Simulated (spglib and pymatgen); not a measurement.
**Mn3IrN structure problem**

```cif
data_IrMn3N
_chemical_formula_sum 'Mn3 Ir1 N1'
_space_group_name_H-M_alt 'Pm-3m'
_space_group_IT_number 221
_space_group_name_Hall '-P 4 2 3'
_cell_length_a 3.90704
_cell_length_b 3.90704
_cell_length_c 3.90704
_cell_angle_alpha 90.000
_cell_angle_beta 90.000
_cell_angle_gamma 90.000
loop_
_atom_site_label
_atom_site_type_symbol
_atom_site_symmetry_multiplicity
_atom_site_Wyckoff_symbol
_atom_site_fract_x
_atom_site_fract_y
_atom_site_fract_z
_atom_site_occupancy
Mn1 Mn 3 c 0.00000 0.50000 0.50000 1
Ir1 Ir 1 a 0.00000 0.00000 0.00000 1
N1 N 1 b 0.50000 0.50000 0.50000 1
```

**Question.** List the strongest reflections for Fe Kα radiation (λ = 1.93735 Å).

**Answer.** Simulated powder pattern, Fe Kα, λ = 1.93735 Å (kinematic, ideal powder, no thermal factors, no anomalous dispersion; the 30 strongest lines at most, above 1 %, up to 2θ = 90°):

| 2θ (°) | I/Imax (%) | hkl |
|---|---|---|
| 28.71 | 39 | (100) |
| 41.05 | 50 | (110) |
| 50.86 | 100 | (111) |
| 59.45 | 55 | (200) |
| 67.34 | 19 | (210) |
| 74.79 | 20 | (211) |
| 89.06 | 38 | (220) |

Coordinates from mp-22502 of the Materials Project (computed, not measured). (spglib and pymatgen; tolerance 0.01 Å.)
